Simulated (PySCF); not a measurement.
GeBr4, SMILES [Br][Ge]([Br])([Br])[Br].

Geometry optimised at B3LYP-D3(BJ)/def2-SVP. The isomer is the one that the SMILES or the coordinates give; other isomers of the formula were not compared.

Level of theory: ωB97X/def2-TZVP in PySCF.

Symmetry labels are those of the subgroup D2 that the program uses (full group Td).

Computed valence orbital energies around the gap with their symmetry:
| orbital | symmetry | energy (eV) |
|---|---|---|
| HOMO−7 | A | -11.99 |
| HOMO−6 | A | -11.99 |
| HOMO−5 | B1 | -11.59 |
| HOMO−4 | B2 | -11.59 |
| HOMO−3 | B3 | -11.59 |
| HOMO−2 | B1 | -11.15 |
| HOMO−1 | B2 | -11.15 |
| HOMO | B3 | -11.15 |
| LUMO | A | -1.12 |
| LUMO+1 | B1 | 1.66 |
| LUMO+2 | B2 | 1.66 |
| LUMO+3 | B3 | 1.66 |
